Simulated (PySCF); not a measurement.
Gas-phase reaction: AlH₂Cl + 2 AlF₃ ⇌ AlClF₂ + 2 AlF₂ + H₂

Energies from PySCF, thermal terms from the rigid-rotor harmonic-oscillator model, ideal gas at 1 bar. † marks an energy on the PBE0/def2-TZVP geometry and frequencies; other levels use their own. MP2 and CCSD(T) freeze the core. 6-31G* has spherical d functions here. Open shells (unrestricted): AlF₂ (multiplicity 2); the rest are closed-shell singlets. B3LYP is the form with VWN-RPA correlation. AlH₂Cl: computed as isolated molecules; such fragments, hydroxides, amides, oligomers or adducts are transient or little studied in the gas. MP2 isn't extrapolated to the basis-set limit; its ΔH°(298 K) is 267.5 kJ in def2-SVP and 253.2 kJ in def2-TZVPP. CCSD(T) isn't extrapolated to the basis-set limit; its ΔH°(298 K) is 277.5 kJ in def2-SVP and 265.8 kJ in def2-TZVPP. The harmonic model lacks anharmonicity and excited electronic states, which grow with temperature; levels with a mode under 35 cm⁻¹ are left out.

```tsv
level	ΔE electronic, kJ	ΔH°(298 K), kJ	ΔS°(298 K), J/K	ΔG°(2500 K), kJ
B3LYP/6-31G*	253	248	152	-123
B3LYP/def2-TZVP†	248	243	152	-127
BLYP/def2-TZVP†	231	226	152	-145
CCSD(T)/def2-TZVPP†	271	266	152	-105
HF/def2-TZVP†	211	206	152	-164
MP2/def2-SVP†	273	268	152	-103
PBE/def2-TZVP†	229	224	152	-147
PBE0/def2-QZVP†	245	240	152	-131
LDA/def2-TZVP†	260	255	152	-116
ωB97X-V/def2-TZVP†	277	272	152	-98
```
ΔH° is lowest at HF/def2-TZVP† and highest at ωB97X-V/def2-TZVP†. No reference value is set beside these.
